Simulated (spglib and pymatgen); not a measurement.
The cell below is in an arbitrary setting: basis, origin, orientation and order of atoms are not standard.

```
SiO2
1.0
    8.94408     0.00000     0.00000
   -4.47204     4.47204    -2.61177
    0.00000     0.00000     5.22354
O Si
8 4
Direct
  0.90684   0.52853   0.15396
  0.40684   0.52853   0.65396
  0.40684   0.52853   0.15396
  0.69829   0.61143   0.44541
  0.11539   0.02853   0.65396
  0.69829   0.02853   0.65396
  0.90684   0.52853   0.65396
  0.11539   0.44563   0.86251
  0.26062   0.38231   0.83085
  0.90684   0.38231   0.83085
  0.90684   0.67475   0.47707
  0.55306   0.67475   0.47707
```

What is the symmetry of this crystal? Give space group, standard cell and sites.

Tetragonal, point group 4/mmm, Pearson symbol tI24; the primitive cell holds 12 atoms. Sites, in one of the equivalent choices of origin:

Space group I4/mmm (No. 139); a = b = 8.944 Å, c = 5.224 Å, α = β = γ = 90.00°

```
atom  site  symmetry       x       y       z
----  ----  --------  ------  ------  ------
Si      8h      m.2m  0.1769  0.1769  0.0000
O       8f     ..2/m  0.2500  0.2500  0.2500
O       8i      m2m.  0.0000  0.2086  0.0000
```

Structure: Materials Project mp-1179454, relaxed with DFT. Analysis: spglib and pymatgen, 0.01 Å.
